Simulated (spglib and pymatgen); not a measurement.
Space group P4/ncc, origin choice 1 (No. 130); a = 8.5551 Å, b = 8.5551 Å, c = 13.0768 Å, α = 90.00°, β = 90.00°, γ = 90.00°

```csv
atom,site,symmetry,x,y,z
Tl,16g,1,0.3827,0.3284,0.0962
Pb,4c,4..,0.0000,0.5000,0.2113
Se,4c,4..,0.5000,0.0000,0.0045
Se,8f,..2,0.1721,0.1721,0.2500
```

Q: Which lines does a powder of this crystal give with Fe Kα radiation (λ = 1.93735 Å)?

A: Simulated powder pattern, Fe Kα, λ = 1.93735 Å (kinematic, ideal powder, no thermal factors, no anomalous dispersion; the 30 strongest lines at most, above 1 %, up to 2θ = 90°):

```
2θ (°)  d (Å)  I/Imax (%)          hkl
------  -----  ----------  -----------
25.20   4.440         8.5        (112)
30.59   3.672          18        (211)
34.12   3.302          21        (212)
36.99   3.054         7.9        (104)
37.36   3.025         5.2        (220)
39.36   2.876          15        (114)
39.37   2.875         100        (213)
41.96   2.705          54        (310)
42.89   2.649          11        (311)
43.79   2.597         4.8        (204)
51.74   2.220         3.9        (224)
52.78   2.179         8.1        (006)
53.58   2.149         3.8        (304)
55.40   2.084         3.9        (323)
56.38   2.050         4.7        (116)
60.59   1.920         5.6        (324)
60.84   1.913         8.8        (420)
61.56   1.893         8.1        (421)
62.02   1.880         5.9        (315)
62.27   1.873         5.6        (413)
65.53   1.790         8.0        (404)
68.72   1.716         3.7        (334)
69.60   1.697         6.7        (316)
70.49   1.679         7.1        (217)
71.63   1.655          15  (502)+(432)
77.71   1.544         6.4        (425)
78.78   1.527         6.0        (406)
80.25   1.503         4.9        (218)
80.93   1.493          11  (523)+(514)
81.76   1.480         6.1        (336)
```

The structure is the DFT-relaxed one (GGA, GGA+U or r2SCAN) of Materials Project entry mp-1195087. Worked out with spglib and pymatgen to 0.01 Å.
